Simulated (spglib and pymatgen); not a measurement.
The cell below is in an arbitrary setting: basis, origin, orientation and order of atoms are not standard.

```xyz
5
Lattice="0.2145 7.3366 -0.6121 2.1747 2.1548 -2.9512 -3.3709 2.5088 -0.6521" Properties=species:S:1:pos:R:3 pbc="T T T"
Cs    -0.8811     6.3986    -1.4786
F      0.0990     3.8078    -2.6481
F     -2.6738     3.9847    -1.4986
F     -1.4792     8.7304    -3.2802
Mg    -0.9883     2.7303    -1.1725
```

Problem. What is the symmetry of this crystal? Give space group, standard cell and sites.

Solution. Cubic, point group m-3m, Pearson symbol cP5, cubic perovskite structure; the primitive cell holds 5 atoms. Sites, in one of the equivalent choices of origin:

Space group Pm-3m (No. 221); a = b = c = 4.252 Å, α = β = γ = 90.00°

```
atom  site  symmetry       x       y       z
----  ----  --------  ------  ------  ------
Cs      1a      m-3m  0.0000  0.0000  0.0000
Mg      1b      m-3m  0.5000  0.5000  0.5000
F       3c    4/mm.m  0.0000  0.5000  0.5000
```

Structure: Materials Project mp-8401, relaxed with DFT. Analysis: spglib and pymatgen, 0.01 Å.
